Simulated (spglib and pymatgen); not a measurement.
# YMgNi$_{4}$ in F-43m

Space group F-43m (No. 216); a = b = c = 6.942 Å, α = β = γ = 90.00°

| atom | site | symmetry | x | y | z |
|---|---|---|---|---|---|
| Y | 4a | -43m | 0.0000 | 0.0000 | 0.0000 |
| Mg | 4c | -43m | 0.2500 | 0.2500 | 0.2500 |
| Ni | 16e | .3m | 0.6235 | 0.6235 | 0.6235 |

The cell is strained by -2 % along [100]; perpendicular directions and fractional coordinates are kept.

### Question
Which space group has the crystal after this change?

### Answer
Tetragonal, point group -42m (order 8, from 24), Pearson symbol tI12. Geometry alone; nothing is said of energy. Sites in one of the equivalent settings:

Space group I-4m2 (No. 119); a = b = 4.909 Å, c = 6.804 Å, α = β = γ = 90.00°

| atom | site | symmetry | x | y | z |
|---|---|---|---|---|---|
| Y | 2a | -4m2 | 0.0000 | 0.0000 | 0.0000 |
| Mg | 2d | -4m2 | 0.5000 | 0.0000 | 0.2500 |
| Ni | 8i | .m. | 0.0000 | 0.2469 | 0.3765 |

The structure is the DFT-relaxed one (GGA, GGA+U or r2SCAN) of Materials Project entry mp-3433. Worked out with spglib and pymatgen to 0.01 Å.
